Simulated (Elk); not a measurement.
## Refining one setting for MoW (Pm-3m, 2 atoms in the cell)

```
CELL_PARAMETERS angstrom
      3.32823     0.00000     0.00000
      0.00000     3.32823     0.00000
      0.00000     0.00000     3.32823
ATOMIC_POSITIONS crystal
  Mo 0.00000 0.00000 0.00000
  W  0.50000 0.50000 0.50000
```

Computed with PBE, all-electron FP-LAPW, Elk's shipped species files, LAPW+lo basis run with Elk.

The starting cell was generated: these elements placed on a structure prototype, without a prior relaxation; it need not be a known phase or ordering of this composition. Spin polarisation is off. Values depend on the basis (sphere radii, cutoffs, local orbitals), which need not be converged.

Held fixed: xctype = 20; rgkmax = 8; stype = 1; swidth = 0.00367493 Ha; gmaxvr = 16 1/bohr; nxoapwlo = 1; rmtscf = 0.95.

ΔE is the total energy (no entropy term) per atom less that of the last row (24 24 24).

The series runs over ngridk = 1 1 1; 2 2 2; 3 3 3; 4 4 4; 5 5 5; 6 6 6; 7 7 7; 8 8 8; 9 9 9; 11 11 11; 13 13 13; 16 16 16; 19 19 19; 24 24 24.

**Question.** From which setting on does the energy stay within 2 meV/atom of the last one?

**Answer.** From ngridk = 16 16 16 on; the one before it is off by 2.3 meV/atom.

```tsv
ngridk	ΔE (meV/atom)	k-points	basis size
1 1 1	-3303.5	1	173
2 2 2	822.5	4	186
3 3 3	48.9	4	178
4 4 4	-41.0	10	186
5 5 5	20.5	10	189
6 6 6	-12.6	20	186
7 7 7	20.0	20	186
8 8 8	1.59	35	186
9 9 9	7.9	35	186
11 11 11	-1.43	56	186
13 13 13	-2.3	84	188
16 16 16	1.40	165	187
19 19 19	-0.92	220	186
24 24 24	0.00	455	189
```
